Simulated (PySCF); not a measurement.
PySCF input (BP86/def2-SVP):

```python
from pyscf import gto, dft

mol = gto.M(
    atom='''
    N    -0.00000000   -0.00000000   -1.72022924
    C    -0.00000000   -0.00000000   -0.58190494
    C     0.00000000    0.00000000    0.78307236
    N     0.00000000    0.00000000    1.93863969
    H    -0.00000000   -0.00000000   -2.73587765
    ''',
    basis='def2-svp',
    charge=1,
    spin=0,
    verbose=4,
)

mf = dft.RKS(mol, xc='bp86')
mf.grids.level = 3
mf.conv_tol = 1e-9
mf.max_cycle = 100
mf.max_memory = 1500
mf.kernel()
if not mf.converged:
    mf = mf.newton()
    mf.kernel(mf.make_rdm1())
mf.dip_moment()
```

Task: What final total energy does it give?

Result: -185.77999 Eh.
